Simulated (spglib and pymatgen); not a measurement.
Space group P4/nbm, origin choice 1 (No. 125); a = 6.0064 Å, b = 6.0064 Å, c = 15.3143 Å, α = 90.00°, β = 90.00°, γ = 90.00°

| atom | site | symmetry | x | y | z |
|---|---|---|---|---|---|
| Nd | 4h | 2.mm | 0.0000 | 0.5000 | 0.2440 |
| Ga | 8m | ..m | 0.1727 | 0.3273 | 0.4290 |
| Ga | 8m | ..m | 0.2506 | 0.2494 | 0.0836 |
| Ga | 4g | 4.. | 0.0000 | 0.0000 | 0.3414 |
| Ga | 4g | 4.. | 0.0000 | 0.0000 | 0.1821 |
| Ni | 2c | -42m | 0.0000 | 0.5000 | 0.0000 |

Question: Decompose the zone-centre vibrations into irreducible representations and say which are IR or Raman active.

Answer: Point group 4/mmm, 30 atoms in the primitive cell, 90 modes. Γ = 7A1g + 4A2g + 2B1g + 6B2g + 13Eg + 4A1u + 8A2u + 5B1u + 2B2u + 13Eu. Acoustic: A2u + Eu. IR active: 7A2u + 12Eu. Raman active: 7A1g + 2B1g + 6B2g + 13Eg. Silent: 4A2g + 4A1u + 5B1u + 2B2u. (Labels as in phonopy's character tables, standard setting.)

The structure is the DFT-relaxed one (GGA, GGA+U or r2SCAN) of Materials Project entry mp-864627. Analysis: spglib and pymatgen, 0.01 Å.
